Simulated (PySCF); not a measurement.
Gas-phase reaction: AlH₃ + 2 Al + 3 C₃H₈ = 3 Al(CH₃)₃

Computed with PySCF and rigid-rotor harmonic-oscillator thermochemistry at 1 bar. † marks an energy on the PBE0/def2-TZVP geometry and frequencies; other levels use their own. MP2 and CCSD(T) freeze the core. Open shells (unrestricted): Al (multiplicity 2, electronic degeneracy 6); the rest are closed-shell singlets. Spin-orbit splitting is ignored; it lowers the true energy and changes the entropy of Al. B3LYP is the form with VWN-RPA correlation. Methyl groups turn as free rotors in Al(CH₃)₃. AlH₃: computed as isolated molecules; such fragments, hydroxides, amides, oligomers or adducts are transient or little studied in the gas. MP2 isn't extrapolated to the basis-set limit; its ΔH°(298 K) is -578.3 kJ in def2-SVP and -675.8 kJ in def2-TZVPP. CCSD(T) isn't extrapolated to the basis-set limit. The harmonic model lacks anharmonicity and excited electronic states, which grow with temperature; levels with a mode under 35 cm⁻¹ are left out. Internal rotation in C₃H₈ is treated as a harmonic vibration of one conformer, which makes the entropy rough.

ΔH° and ΔS° at 298 K: B3LYP/def2-TZVP† -620 kJ, -298 J/K; BLYP/def2-TZVP† -610 kJ, -298 J/K; CCSD(T)/def2-SVP† -526 kJ, -298 J/K; MP2/def2-TZVPP† -676 kJ, -298 J/K; PBE/def2-SVP -611 kJ, -294 J/K; PBE/def2-TZVP† -646 kJ, -298 J/K.

**Question.** With the heat capacities included, give log10 K (1 bar) at 600, 1000, 1200, 1400, 1800 K from B3LYP/def2-TZVP†, BLYP/def2-TZVP†, CCSD(T)/def2-SVP†, MP2/def2-TZVPP†, PBE/def2-SVP, PBE/def2-TZVP†.

**Answer.** 
```json
[
 {"T (K)": "600", "B3LYP/def2-TZVP†": "38.7", "BLYP/def2-TZVP†": "37.9", "CCSD(T)/def2-SVP†": "30.6", "MP2/def2-TZVPP†": "43.6", "PBE/def2-SVP": "38.3", "PBE/def2-TZVP†": "41.0"},
 {"T (K)": "1000", "B3LYP/def2-TZVP†": "17.6", "BLYP/def2-TZVP†": "17.1", "CCSD(T)/def2-SVP†": "12.7", "MP2/def2-TZVPP†": "20.5", "PBE/def2-SVP": "17.4", "PBE/def2-TZVP†": "19.0"},
 {"T (K)": "1200", "B3LYP/def2-TZVP†": "12.3", "BLYP/def2-TZVP†": "11.9", "CCSD(T)/def2-SVP†": "8.3", "MP2/def2-TZVPP†": "14.8", "PBE/def2-SVP": "12.2", "PBE/def2-TZVP†": "13.5"},
 {"T (K)": "1400", "B3LYP/def2-TZVP†": "8.6", "BLYP/def2-TZVP†": "8.2", "CCSD(T)/def2-SVP†": "5.1", "MP2/def2-TZVPP†": "10.7", "PBE/def2-SVP": "8.5", "PBE/def2-TZVP†": "9.5"},
 {"T (K)": "1800", "B3LYP/def2-TZVP†": "3.5", "BLYP/def2-TZVP†": "3.2", "CCSD(T)/def2-SVP†": "0.8", "MP2/def2-TZVPP†": "5.2", "PBE/def2-SVP": "3.5", "PBE/def2-TZVP†": "4.3"}
]
```
